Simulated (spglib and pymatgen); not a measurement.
## NaHoCl4: one structure

Space group P-1 (No. 2); a = 6.581 Å, b = 6.680 Å, c = 6.939 Å, α = 89.27°, β = 87.99°, γ = 78.77°

| atom | site | symmetry | x | y | z |
|---|---|---|---|---|---|
| Na | 2i | 1 | 0.2314 | 0.1962 | 0.5346 |
| Ho | 2i | 1 | 0.7894 | 0.3002 | 0.0542 |
| Cl | 2i | 1 | 0.6100 | 0.2073 | 0.3670 |
| Cl | 2i | 1 | 0.0982 | 0.0018 | 0.2060 |
| Cl | 2i | 1 | 0.0474 | 0.5022 | 0.2439 |
| Cl | 2i | 1 | 0.5659 | 0.6876 | 0.1198 |

**Question.** Which reflections appear in the electron diffraction pattern down [211]?

**Answer.** one of each Friedel pair, out to 0.80 1/Å (kinematic intensities, thin crystal, no double diffraction; above 0.5 % of the strongest):

```tsv
hkl	g (1/Å)	d (Å)	I (%)
0 1 -1	0.211	4.748	2.5
1 -1 -1	0.280	3.568	16
1 0 -2	0.332	3.013	25
1 -2 0	0.368	2.715	97
0 2 -2	0.421	2.374	100
1 1 -3	0.480	2.083	24
1 -3 1	0.530	1.885	3.8
2 -2 -2	0.560	1.784	7.2
2 -1 -3	0.577	1.733	28
2 -3 -1	0.620	1.614	0.7
0 3 -3	0.632	1.583	5.7
1 2 -4	0.663	1.508	0.8
2 0 -4	0.664	1.506	13
1 -4 2	0.718	1.392	21
2 -4 0	0.737	1.358	9.6
2 1 -5	0.798	1.253	7.2
```

Coordinates from mp-1209968 of the Materials Project (computed, not measured). Worked out with spglib and pymatgen to 0.01 Å.
